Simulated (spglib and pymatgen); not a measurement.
# NdGe2Pd in Cmcm

Space group Cmcm (No. 63); a = 4.3078 Å, b = 17.2987 Å, c = 4.3897 Å, α = β = γ = 90.00°

| atom | site | symmetry | x | y | z |
|---|---|---|---|---|---|
| Nd | 4c | m2m | 0.0000 | 0.1071 | 0.2500 |
| Ge | 4c | m2m | 0.0000 | 0.4644 | 0.2500 |
| Ge | 4c | m2m | 0.0000 | 0.7483 | 0.2500 |
| Pd | 4c | m2m | 0.0000 | 0.3234 | 0.2500 |

In the conventional cell, repeated periodically, the Ge atom at (0.0000, 0.4644, 0.2500) of the first cell is replaced by Sc; no atom relaxes.

Task: Give the symmetry of the changed crystal and its independent sites.

Result: Orthorhombic, point group mm2 (order 4, from 8), Pearson symbol oP16. Sites in one of the equivalent settings:

Space group Pmm2 (No. 25); a = 4.308 Å, b = 4.390 Å, c = 17.299 Å, α = β = γ = 90.00°

| atom | site | symmetry | x | y | z |
|---|---|---|---|---|---|
| Nd | 1d | mm2 | 0.5000 | 0.5000 | 0.3929 |
| Nd | 1a | mm2 | 0.0000 | 0.0000 | 0.1071 |
| Ge | 1d | mm2 | 0.5000 | 0.5000 | 0.0356 |
| Ge | 1a | mm2 | 0.0000 | 0.0000 | 0.4644 |
| Ge | 1b | mm2 | 0.0000 | 0.5000 | 0.2517 |
| Ge | 1c | mm2 | 0.5000 | 0.0000 | 0.2483 |
| Pd | 1d | mm2 | 0.5000 | 0.5000 | 0.1766 |
| Pd | 1a | mm2 | 0.0000 | 0.0000 | 0.3234 |
| Nd | 1b | mm2 | 0.0000 | 0.5000 | 0.8929 |
| Nd | 1c | mm2 | 0.5000 | 0.0000 | 0.6071 |
| Sc | 1b | mm2 | 0.0000 | 0.5000 | 0.5356 |
| Ge | 1c | mm2 | 0.5000 | 0.0000 | 0.9644 |
| Ge | 1d | mm2 | 0.5000 | 0.5000 | 0.7517 |
| Ge | 1a | mm2 | 0.0000 | 0.0000 | 0.7483 |
| Pd | 1b | mm2 | 0.0000 | 0.5000 | 0.6766 |
| Pd | 1c | mm2 | 0.5000 | 0.0000 | 0.8234 |

Coordinates from mp-1079203 of the Materials Project (computed, not measured). (spglib and pymatgen; tolerance 0.01 Å.)
